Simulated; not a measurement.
A relaxation of cell and atoms of HfN (Fm-3m, 2 atoms in the cell) with the program.

Method of the run: PBEsol, default PAW files made with PBE (plane waves).

The change in words: atoms on their sites; basis.ecutwfc: 420 eV → 210 eV; relax: default → cell and atoms. Reference geometry:
```
HfN
1.0
    0.00000     2.24870     2.24870
    2.24870     0.00000     2.24870
    2.24870     2.24870     0.00000
Hf N
1 1
Direct
  0.01112   0.01112   0.98888
  0.50000   0.50000   0.50000
```

Reference input (self-consistent single point, DFT, PBEsol, plane waves, default PAW files made with PBE): basis.ecutwfc = 420 eV; kpoints.mp_grid.grid = 13 13 13; hamiltonian.xc = pbesol; hamiltonian.pseudopotentials = {kind: paw} (the program's default PAW files); scf.occupations.method = fermi_dirac; scf.occupations.width = 0.1 eV. This run's input differs from it in these lines:

Input for the program:
```diff
@@ -6,6 +6,6 @@
   atoms:
-    - { symbol: Hf, position_ang: [-0.000000, -0.000000, 0.050002] }
+    - { symbol: Hf, position_ang: [0.000000, 0.000000, 0.000000] }
     - { symbol: N, position_ang: [2.248700, 2.248700, 2.248700] }
 basis:
-  ecutwfc: 420.0 eV
+  ecutwfc: 210.0 eV
 kpoints:
@@ -17,2 +17,4 @@
   occupations: { method: fermi_dirac, width: 0.1 eV }
+relax:
+  cell: {}
 output:
```

Output, abridged:

```
   [... SCF lines of the steps left out ...]
relax step   1: F+E_penalty+E_count = -15973.65636632 eV  Δ(F+E_penalty+E_count) = +0.000e0 eV  max|allowed force component| = 1.132e-29 eV/Å  Δτ_max = 0.0000 Å  P = -5.218 GPa  Ω = 22.742 Å³  (7 SCF iters, dr2 threshold 1.00e-7 eV, accepted)
relax step   2: F+E_penalty+E_count = -15974.34931819 eV  Δ(F+E_penalty+E_count) = -6.930e-1 eV  max|allowed force component| = 1.454e-30 eV/Å  Δτ_max = 0.0000 Å  P = +20.781 GPa  Ω = 22.131 Å³  energy of the carried Pulay correction = +7.223e-1 eV  [...]
   [... lines left out ...]
relax step 120: F+E_penalty+E_count = -15973.64322956 eV  Δ(F+E_penalty+E_count) = +1.026e-2 eV  max|allowed force component| = 4.865e-30 eV/Å  Δτ_max = 0.0000 Å  P = -0.002 GPa  Ω = 22.329 Å³  energy of the carried Pulay correction = -1.027e-2 eV  [...]
relax step 121: F+E_penalty+E_count = -15973.64322956 eV  Δ(F+E_penalty+E_count) = -1.819e-12 eV  max|allowed force component| = 5.144e-30 eV/Å  Δτ_max = 0.0000 Å  P = +0.415 GPa  Ω = 22.329 Å³  stress off target by 4.15e-1 GPa  SCF on the basis [...]
basis re-selected at this cell: Δ(F+E_penalty+E_count) = -1.819e-12 eV, ΔP = +0.417 GPa vs the last step
   [... lines left out ...]
Free energy (F): -15973.643230 eV
Fermi energy:    24.501018 eV
Error: variable-cell relaxation did not converge after 121 `relax_step` rows, as none of its last 57 fresh-basis SCF(s) at a relaxed cell met both thresholds with a finite energy. The last misses `relax.cell.stress_tol`: largest allowed force component 5.14e-30 eV/Å (`relax.f_tol` 1.00e-2 eV/Å), stress off the target on the free part of the cell 4.15e-1 GPa (`relax.cell.stress_tol` 5.00e-2 GPa), F+E_penalty+E_count -15973.64322956 eV. The closest is row 15, whose structure comes with this error. Larger ratio of force or stress to its threshold at each such SCF whose figures are numbers: 68.621, 44.046, 31.061, 16.442, 7.232, 8.130, 9.613, 7.992, 9.760, 7.825, 9.937, 7.627, 8.332, [...]
   [... lines left out ...]
to start a new deck from the relaxed geometry:
  cell:  # Å, volume = 22.3162 Å³
    - [3.1288370816571134e-32, 2.234584747720927, 2.234584747720927]
    - [2.234584747720927, -2.0225442366086632e-32, 2.234584747720927]
    - [2.234584747720927, 2.234584747720927, -1.4420300929034578e-32]
  atoms:
    - { symbol: Hf, position: [-1.774949363515667e-48, 1.2900078409837073e-47, 1.9860415556766365e-47] }
    - { symbol: N, position: [0.5, 0.5, 0.5] }
```

The relaxation ended unconverged. 

The starting cell has typed, rounded lattice constants, without a prior relaxation at this level. Its lattice was rescaled by up to half a per cent. The cutoff lies below the one recommended for these files.

Cost on one core of a shared machine: roughly 2 min.
